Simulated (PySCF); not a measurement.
C2H5S, charge -1, singlet, at the geometry of the source list (in this run its highest filled SCF level lies above zero, so its values depend strongly on the basis, on diffuse functions most of all). Base run: SVWN5/6-31G (PySCF).

Input for PySCF:
```python
from pyscf import gto, scf, dft

mol = gto.Mole()
mol.atom = '''
    C     1.29149300    0.27003000    0.00000000
    C    -0.22285000    0.41703000    0.00000000
    S    -0.97891800   -1.24066600    0.00000000
    H    -2.25819600   -0.83712000    0.00000000
    H    -0.54782000    0.96710000    0.88579300
    H    -0.54782000    0.96710000   -0.88579300
    H     1.63205400   -0.27173700    0.88549400
    H     1.63205400   -0.27173700   -0.88549400
'''
mol.basis = '6-31g'
mol.charge = -1
mol.verbose = 4
mol.build()

mf = dft.RKS(mol)
mf.xc = 'lda,vwn'
mf.kernel()
```

Variants of this job, named by their change:

| change | E (Eh) | HOMO (eV) | HOMO-LUMO gap (eV) | core-seconds (rough) | outcome |
|---|---|---|---|---|---|
| base | -475.12070 | 3.43 | 2.05 | 3 | converged |
| functional = wb97x | -477.21883 | 0.33 | 8.26 | 8 | converged |
| functional = pbe | -476.96694 | 3.55 | 2.09 | 4 | converged |
| functional = wb97x_v | - | - | - | - | cut at the time limit |
| functional = pbe0 | -477.01033 | 2.50 | 3.99 | 5 | converged |
| functional = wb97m_v | -477.17191 | 0.47 | 8.08 | 200 | converged |
| functional = hse06 | -477.03391 | 2.88 | 3.22 | 10 | converged |
| functional = o3lyp | -477.21725 | 3.18 | 3.00 | 4 | converged |
| functional = hf | -475.96522 | -0.23 | 10.18 | 0.6 | converged |
| functional = scan | -477.24441 | 3.33 | 2.47 | 5 | converged |
| functional = camb3lyp | -477.20218 | 1.34 | 6.29 | 10 | converged |
| functional = m06 | -477.17150 | 2.46 | 4.00 | 6 | converged |
| functional = pw91,pw91 | -477.20370 | 3.51 | 2.09 | 5 | converged |

Total energies compare only within one method and basis.
